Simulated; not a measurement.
Input (revPBE/def2-TZVPD):

Input for the program:
```yaml
crystal:
  periodic: [false, false, false]
  atoms:
    - {symbol: C, position_ang: [2.02642509, -0.88903681, 0.36748483]}
    - {symbol: C, position_ang: [0.60912094, -0.47681478, 0.45787108]}
    - {symbol: C, position_ang: [-0.27106483, -0.91193448, -0.74027805]}
    - {symbol: C, position_ang: [-1.54801548, -0.07023102, -0.59721377]}
    - {symbol: C, position_ang: [-1.10961479, 1.23803452, 0.11547125]}
    - {symbol: C, position_ang: [0.38051172, 1.05001014, 0.46223881]}
    - {symbol: H, position_ang: [2.66161842, -0.46909363, -0.40314972]}
    - {symbol: H, position_ang: [2.44426955, -1.65666669, 1.00275911]}
    - {symbol: H, position_ang: [0.16318319, -0.89680487, 1.36633174]}
    - {symbol: H, position_ang: [0.25405574, -0.66253217, -1.66683488]}
    - {symbol: H, position_ang: [-0.46007939, -1.98568894, -0.75100207]}
    - {symbol: H, position_ang: [-2.02048616, 0.12009219, -1.56136181]}
    - {symbol: H, position_ang: [-2.27924696, -0.60418236, 0.01251972]}
    - {symbol: H, position_ang: [-1.26263668, 2.11571025, -0.51320318]}
    - {symbol: H, position_ang: [-1.69858046, 1.39463114, 1.02028606]}
    - {symbol: H, position_ang: [1.01238599, 1.49661122, -0.31079429]}
    - {symbol: H, position_ang: [0.66134068, 1.50775857, 1.41100461]}
basis:
  gaussian:
    orbitals: def2-TZVPD
hamiltonian:
  xc: {name: revPBE}
magnetization: {spin_polarized: true, initial_magnetization: 1}
output: {forces: true}
```

Output:

```
Functional definition: revPBE
integrals: 0.29 GiB planned
1605 factors; their error is unknown
0.51 GiB of the device are held for the grids
1.99 GiB of device memory are held for the factors and their scratch space
mean field: 2.69 GiB planned
mean field evaluation 1: about -6381.5881 eV, gradient 6.1e1 eV
mean field evaluation 2: about -6316.9703 eV, gradient 1.3e2 eV
mean field evaluation 4: about -6399.9569 eV, gradient 9.4e0 eV
mean field evaluation 8: about -6400.3603 eV, gradient 4.3e-1 eV
mean field evaluation 16: about -6400.2746 eV, gradient 1.1e-2 eV
mean field -6400.27462112 eV, -235.2057540643 hartree, gradient 6.7e-5 eV, S^2 0.754095; 0 other end points of the search recorded, 0 dependent functions left out
the calculation of the forces begins
reference -6400.27469570 eV, -235.2057568049 hartree; 24, 23 occupied and 297, 298 virtual orbitals, 1605 factors
Total energy: -6400.27469570 eV, -235.2057568049 hartree
Atom 0 at     2.026425    -0.889037     0.367485 Å, force    -0.032532     0.010477     0.033262 eV/Å
Atom 1 at     0.609121    -0.476815     0.457871 Å, force     0.108024    -0.012794    -0.017615 eV/Å
Atom 2 at    -0.271065    -0.911934    -0.740278 Å, force    -0.065793     0.018499     0.003322 eV/Å
Atom 3 at    -1.548015    -0.070231    -0.597214 Å, force     0.047465     0.036970     0.018450 eV/Å
Atom 4 at    -1.109615     1.238035     0.115471 Å, force     0.024204    -0.053734    -0.021844 eV/Å
Atom 5 at     0.380512     1.050010     0.462239 Å, force    -0.073118     0.010984    -0.001863 eV/Å
Atom 6 at     2.661618    -0.469094    -0.403150 Å, force     0.211531     0.115842    -0.227358 eV/Å
Atom 7 at     2.444270    -1.656667     1.002759 Å, force     0.145273    -0.238857     0.198348 eV/Å
Atom 8 at     0.163183    -0.896805     1.366332 Å, force    -0.121849    -0.130081     0.266659 eV/Å
Atom 9 at     0.254056    -0.662532    -1.666835 Å, force     0.145133     0.052242    -0.273592 eV/Å
Atom 10 at    -0.460079    -1.985689    -0.751002 Å, force    -0.050164    -0.321361    -0.011813 eV/Å
Atom 11 at    -2.020486     0.120092    -1.561362 Å, force    -0.151582     0.048093    -0.286628 eV/Å
Atom 12 at    -2.279247    -0.604182     0.012520 Å, force    -0.229387    -0.156513     0.165029 eV/Å
Atom 13 at    -1.262637     2.115710    -0.513203 Å, force    -0.053799     0.270399    -0.177365 eV/Å
Atom 14 at    -1.698580     1.394631     1.020286 Å, force    -0.181989     0.063158     0.262226 eV/Å
Atom 15 at     1.012386     1.496611    -0.310794 Å, force     0.185942     0.145208    -0.207965 eV/Å
Atom 16 at     0.661341     1.507759     1.411005 Å, force     0.092639     0.141468     0.278747 eV/Å
Dipole moment:    -0.093421     0.015827    -0.007126 e Å
```

It need not be the lowest isomer of its formula.
